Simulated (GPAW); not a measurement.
GPAW 25.7.0, DFT, PBE, plane waves, PAW datasets of gpaw-data 1.0.1: Li3Cd (from the phase in space group 139, mp-975904), 4 atoms. Basis and mesh were picked for this test and aren't claimed converged.

```yaml
cell: 4.98, 4.98, 4.98 Å; 129.2, 129.2, 74.7°
task: scf
mode.name: pw
mode.ecut: 350 eV
xc: PBE
k mesh: 6×6×6
kpts.gamma: true
occupations.name: fermi-dirac
occupations.width: 0.1 eV
convergence.density (electrons an electron): 1e-05
maxiter: 150
parallel.kpt: 2
parallel.band: 1
parallel.domain: 1
parallel.sl_auto: false
parallel.augment_grids: true
eigensolver.name: dav (default)
eigensolver.niter: 2 (default)
mixer.method: separate (default)
convergence.eigenstates (eV² an electron): 4e-08 (default)
convergence.energy (eV an electron): 0.0005 (default)
k-points after symmetry: 30
bands: 13
electrons: 15
plane_waves: 1100
coarse_grid: 24*24*24
symmetry_operations: 16
```

Settings of this run: mixer.beta = 0.1, mixer.nmaxold = 3, mixer.weight = 1, mixer.backend = pulay; 2 ranks.

| iteration | energy (eV) | log10 change of eigenstates | log10 change of density |
|---|---|---|---|
| 2 | -7.686322 | -1.97 | -1.13 |
| 3 | -7.349378 | -0.67 | -1.22 |
| 4 | -7.279863 | -3.18 | -1.69 |
| 5 | -7.152673 | -1.73 | -1.78 |
| 6 | -7.148492 | -3.48 | -2.30 |
| 7 | -7.149541 | -3.75 | -2.32 |
| 8 | -7.148187 | -3.84 | -2.39 |
| 9 | -7.148217 | -4.94 | -2.81 |
| 10 | -7.148336 | -5.31 | -2.95 |
| 11 | -7.148257 | -6.15 | -3.00 |
| 12 | -7.148143 | -5.61 | -3.22 |
| 13 | -7.148005 | -4.79 | -3.34 |
| 14 | -7.148005 | -6.59 | -3.73 |
| 15 | -7.148011 | -6.06 | -3.78 |
| 16 | -7.148005 | -6.77 | -4.00 |
| 17 | -7.148004 | -7.16 | -4.33 |
| 18 | -7.148004 | -8.02 | -4.49 |
| 19 | -7.148004 | -8.27 | -4.66 |
| 20 | -7.148004 | -9.91 | -4.79 |
| 21 | -7.148004 | -8.14 | -4.92 |
| 22 | -7.148004 | -10.00 | -5.54 |

It converged after 22 SCF iterations.

Question: Which change of one setting makes this cycle converge in far fewer steps?

Answer: This is not unique; one that fits is mixer.beta = 0.3 (12 SCF iterations), all else kept. The first change moves the result by: energy under 0.001 meV/atom. Counts are of single runs.
